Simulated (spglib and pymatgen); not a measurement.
```
CELL_PARAMETERS angstrom
      7.66348     0.00000     0.00000
     -2.42133     9.22687     0.00000
     -1.18519    -3.30598     9.00041
ATOMIC_POSITIONS crystal
  Y  0.88630 0.95820 0.24000
  Y  0.11370 0.04180 0.76000
  Y  0.03130 0.72960 0.92050
  Y  0.96870 0.27040 0.07950
  Y  0.65330 0.87680 0.83540
  Y  0.34670 0.12320 0.16460
  Co 0.00000 0.00000 0.00000
  I  0.64800 0.54550 0.72660
  I  0.35200 0.45450 0.27340
  I  0.73680 0.90950 0.53500
  I  0.26320 0.09050 0.46500
  I  0.08640 0.37300 0.81940
  I  0.91360 0.62700 0.18060
  I  0.45180 0.81070 0.09150
  I  0.54820 0.18930 0.90850
  I  0.21780 0.73890 0.65080
  I  0.78220 0.26110 0.34920
```

Problem. Compute the reciprocal basis b1, b2, b3 (a_i·b_j = 2π δ_ij).

Solution. rows in 1/Å:
```
0.8199  0.2152  0.1870
0.0000  0.6810  0.2501
0.0000  0.0000  0.6981
```

Zone volume 0.3898 Å⁻³.

Problem. How many irreducible k-points remain of a Γ-centred 6×6×6 mesh, with time reversal?

Solution. 112 of 216.

Structure: Materials Project mp-1106074, relaxed with DFT. (spglib and pymatgen; tolerance 0.01 Å.)
